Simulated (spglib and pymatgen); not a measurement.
Space group Fd-3m, origin choice 1 (No. 227); a = b = c = 6.682 Å, α = β = γ = 90.00°

| atom | site | symmetry | x | y | z |
|---|---|---|---|---|---|
| Ta | 8b | -43m | 0.5000 | 0.5000 | 0.5000 |
| Co | 16c | .-3m | 0.1250 | 0.1250 | 0.1250 |

**Question.** List the strongest reflections for neutron radiation (λ = 1.5401 Å).

**Answer.** Simulated powder pattern, neutron, λ = 1.5401 Å (kinematic, ideal powder, no thermal factors, coherent scattering alone; the 30 strongest lines at most, above 1 %, up to 2θ = 90°):

```
2θ (°)  I/Imax (%)          hkl
------  ----------  -----------
23.03           12        (111)
38.05           59        (220)
44.94          100        (311)
47.06           14        (222)
54.90          1.2        (400)
60.31          6.5        (331)
68.75           45        (422)
73.57           63  (511)+(333)
81.38           54        (440)
85.97          8.4        (531)
```

The structure is the DFT-relaxed one (GGA, GGA+U or r2SCAN) of Materials Project entry mp-1799. By spglib and pymatgen, symprec 0.01 Å.
